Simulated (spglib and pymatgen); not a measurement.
## NdIn₄Ni: one structure

```yaml
crystal:
  lattice:
    - [2.25460, -8.38980, 0.00000]
    - [2.25460, 8.38980, 0.00000]
    - [0.00000, 0.00000, 7.25521]
  atoms:
    - { symbol: Nd, position: [0.88130, 0.11870, 0.75000] }
    - { symbol: Nd, position: [0.11870, 0.88130, 0.25000] }
    - { symbol: In, position: [0.50000, 0.50000, 0.00000] }
    - { symbol: In, position: [0.50000, 0.50000, 0.50000] }
    - { symbol: In, position: [0.07455, 0.92545, 0.75000] }
    - { symbol: In, position: [0.92545, 0.07455, 0.25000] }
    - { symbol: In, position: [0.68819, 0.31181, 0.95224] }
    - { symbol: In, position: [0.31181, 0.68819, 0.04776] }
    - { symbol: In, position: [0.31181, 0.68819, 0.45224] }
    - { symbol: In, position: [0.68819, 0.31181, 0.54776] }
    - { symbol: Ni, position: [0.22651, 0.77349, 0.75000] }
    - { symbol: Ni, position: [0.77349, 0.22651, 0.25000] }
```

### Question
Give it as an XYZ file.

### Answer

```xyz
12
Lattice="2.2546 -8.3898 0.0000 2.2546 8.3898 0.0000 0.0000 0.0000 7.2552" Properties=species:S:1:pos:R:3 pbc="T T T"
Nd     2.2546    -6.3981     5.4414
Nd     2.2546     6.3981     1.8138
In     2.2546     0.0000     0.0000
In     2.2546     0.0000     3.6276
In     2.2546     7.1389     5.4414
In     2.2546    -7.1389     1.8138
In     2.2546    -3.1578     6.9087
In     2.2546     3.1578     0.3465
In     2.2546     3.1578     3.2811
In     2.2546    -3.1578     3.9741
Ni     2.2546     4.5891     5.4414
Ni     2.2546    -4.5891     1.8138
```

Structure: Materials Project mp-1103113, relaxed with DFT. Worked out with spglib and pymatgen to 0.01 Å.
